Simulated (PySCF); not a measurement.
Sn(H)2(Cl)(OEt) (C2H7ClOSn), SMILES CC[O][SnH2][Cl]. The structure is a stationary point at PBE-D3(BJ)/def2-SVP. The def2 effective core potentials stand for the cores of Sn; spin–orbit coupling is left out. The values are those of a single conformer.

Problem. Give the equilibrium geometry at PBE-D3(BJ)/def2-SVP (PySCF confirms it by a frequency run) as Cartesian coordinates in Å. (The exact figures need the calculation; the answer reports its results.)

Solution. Several could match; the one computed here: 
```xyz
12

Sn     0.5754     0.6254     0.1253
Cl     1.7069    -1.4362    -0.2328
O     -1.3362     0.3325    -0.3950
C     -2.0921    -0.6776     0.2685
C     -3.5051    -0.6691    -0.2931
H      1.1515     1.7924    -0.9947
H      0.6867     0.9539     1.8183
H     -2.1241    -0.5025     1.3736
H     -1.6302    -1.6833     0.1190
H     -3.9830     0.3177    -0.1305
H     -4.1268    -1.4468     0.1955
H     -3.4873    -0.8663    -1.3836
```
